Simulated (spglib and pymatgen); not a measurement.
Simulated powder pattern, Cu Kα1, λ = 1.54056 Å (kinematic, ideal powder, no thermal factors, no anomalous dispersion; the 14 strongest lines at most, above 1 %, up to 2θ = 90°):

```
2θ (°)  I/Imax (%)
------  ----------
29.57           12
30.79           20
32.67           34
33.23           47
34.19           95
39.89           41
41.40           44
43.22           51
45.61          100
46.67           10
46.98           28
49.03           20
71.38           11
74.48           16
```

Question: To which candidate does the pattern belong?
(A) CaB4O7, Pmn2₁ (No. 31), a = 10.5621 Å, b = 4.3581 Å, c = 4.1833 Å, α = β = γ = 90.00°
(B) CaFeO3, P2₁/c (No. 14), a = 5.3710 Å, b = 5.5028 Å, c = 9.2729 Å, α = γ = 90.00°, β = 124.22°
(C) CaPbO3, Pnma (No. 62), a = 5.9280 Å, b = 8.1782 Å, c = 5.6780 Å, α = β = γ = 90.00°
(D) Ca(BO2)2, Pbcn (No. 60), a = 11.6260 Å, b = 4.2892 Å, c = 6.1783 Å, α = β = γ = 90.00°

Answer: A, CaB4O7, Pmn2₁ (No. 31), a = 10.5621 Å, b = 4.3581 Å, c = 4.1833 Å, α = β = γ = 90.00°

Other candidates: Ca(BO2)2, DFT-relaxed, Materials Project mp-3417; CaFeO3, DFT-relaxed, Materials Project mp-1272846; CaPbO3, DFT-relaxed, Materials Project mp-20079.

Structure: Materials Project mp-11000, relaxed with DFT. Analysis: spglib and pymatgen, 0.01 Å.
